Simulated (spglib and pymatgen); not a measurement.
# MgPH₁₃O₉: a form to analyse

A powder of MgPH13O9 is trigonal.

Simulated powder pattern, Cu Kα, λ = 1.54184 Å (kinematic, ideal powder, no thermal factors, no anomalous dispersion; the 18 strongest lines at most, above 1 %, up to 2θ = 90°):

| 2θ (°) | I/Imax (%) |
|---|---|
| 14.98 | 21 |
| 19.97 | 90 |
| 22.44 | 100 |
| 28.99 | 41 |
| 30.21 | 35 |
| 32.24 | 83 |
| 35.46 | 16 |
| 36.48 | 46 |
| 40.79 | 11 |
| 43.48 | 14 |
| 45.81 | 7.5 |
| 46.86 | 23 |
| 50.44 | 39 |
| 50.64 | 17 |
| 54.60 | 28 |
| 66.64 | 8.4 |
| 73.82 | 7.6 |
| 75.03 | 7.0 |

Q: Assign Miller indices and find the cell.

A: Centring R, a = b = 8.8935 Å, c = 9.2389 Å, α = β = 90.00°, γ = 120.00°. Lines: 14.98° (1 0 -1 1), 19.97° (1 1 -2 0), 22.44° (0 1 -1 2), 28.99° (0003), 30.21° (2 0 -2 2), 32.24° (3 -1 -2 1)+(2 1 -3 1), 35.46° (1 1 -2 3)+(2 -1 -1 3), 36.48° (1 2 -3 2)+(3 -2 -1 2), 40.79° (1 0 -1 4), 43.48° (1 3 -4 1)+(4 -3 -1 1), 45.81° (0 2 -2 4), 46.86° (3 1 -4 2)+(4 -1 -3 2), 50.44° (3 -1 -2 4)+(2 1 -3 4), 50.64° (2 2 -4 3)+(4 -2 -2 3), 54.60° (4 1 -5 0)+(1 4 -5 0), 66.64° (5 -2 -3 4)+(3 2 -5 4), 73.82° (6 0 -6 0), 75.03° (4 -2 -2 6)+(2 2 -4 6). The structure behind the pattern has space group R3, hexagonal axes (No. 146); the lines alone need not fix it.

Structure: Materials Project mp-1190717, relaxed with DFT. Worked out with spglib and pymatgen to 0.01 Å.
